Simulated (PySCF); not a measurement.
Gas-phase reaction: H₃SiOH + 6 SiO(OH)₂ ⇌ 4 Si(OH)₄ + Si₃O₃

Computed with PySCF and rigid-rotor harmonic-oscillator thermochemistry at 1 bar. † marks an energy on the PBE0/def2-TZVP geometry and frequencies; other levels use their own. MP2 freezes the core. 6-31G* has spherical d functions here. All species are closed-shell singlets. B3LYP is the form with VWN-RPA correlation. H₃SiOH, SiO(OH)₂, Si₃O₃: computed as isolated molecules; such fragments, hydroxides, amides, oligomers or adducts are transient or little studied in the gas. MP2 isn't extrapolated to the basis-set limit.

PBE/def2-SVP gives ΔH°(298 K) = -934 kJ.

### Question
What do ωB97X-V/def2-TZVP†, MP2/def2-TZVPP†, B3LYP/6-31G* give?

### Answer
ωB97X-V/def2-TZVP†: -983 kJ; MP2/def2-TZVPP†: -926 kJ; B3LYP/6-31G*: -953 kJ. For scale, ΔH°(298 K) is -934 kJ at this level, -1016 kJ at ωB97M-V/def2-TZVP†, and runs from -1102 to -88 kJ over the 20 levels computed († marks an energy on the PBE0/def2-TZVP geometry).
